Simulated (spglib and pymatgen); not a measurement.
Simulated powder pattern, Cu Kα, λ = 1.54184 Å (kinematic, ideal powder, no thermal factors, no anomalous dispersion; the 14 strongest lines at most, above 1 %, up to 2θ = 90°):

```json
[
 {"2θ (°)": "12.90", "I/Imax (%)": "28"},
 {"2θ (°)": "16.61", "I/Imax (%)": "16"},
 {"2θ (°)": "19.13", "I/Imax (%)": "18"},
 {"2θ (°)": "25.97", "I/Imax (%)": "100"},
 {"2θ (°)": "26.05", "I/Imax (%)": "21"},
 {"2θ (°)": "27.00", "I/Imax (%)": "19"},
 {"2θ (°)": "31.21", "I/Imax (%)": "21"},
 {"2θ (°)": "33.51", "I/Imax (%)": "9.8"},
 {"2θ (°)": "33.58", "I/Imax (%)": "14"},
 {"2θ (°)": "33.76", "I/Imax (%)": "13"},
 {"2θ (°)": "35.99", "I/Imax (%)": "10"},
 {"2θ (°)": "39.40", "I/Imax (%)": "23"},
 {"2θ (°)": "39.52", "I/Imax (%)": "10"},
 {"2θ (°)": "51.87", "I/Imax (%)": "21"}
]
```

Task: Which structure gives this pattern?
(A) VBiO4, Pbcn (No. 60), a = 5.1089 Å, b = 12.0557 Å, c = 5.3716 Å, α = β = γ = 90.00°
(B) VInO4, C2/m (No. 12), a = 10.3285 Å, b = 9.4452 Å, c = 7.0777 Å, α = γ = 90.00°, β = 104.89°
(C) Ba2In2O5, Ima2 (No. 46), a = 16.8067 Å, b = 6.1502 Å, c = 6.0000 Å, α = β = γ = 90.00°
(D) V2PbO6, C2/m (No. 12), a = 15.9123 Å, b = 3.6623 Å, c = 9.4587 Å, α = γ = 90.00°, β = 109.31°

Result: B, VInO4, C2/m (No. 12), a = 10.3285 Å, b = 9.4452 Å, c = 7.0777 Å, α = γ = 90.00°, β = 104.89°

Other candidates: Ba2In2O5, DFT-relaxed, Materials Project mp-20546; VBiO4, DFT-relaxed, Materials Project mp-540864; V2PbO6, DFT-relaxed, Materials Project mp-21126.

Structure: Materials Project mp-505263, relaxed with DFT. Worked out with spglib and pymatgen to 0.01 Å.
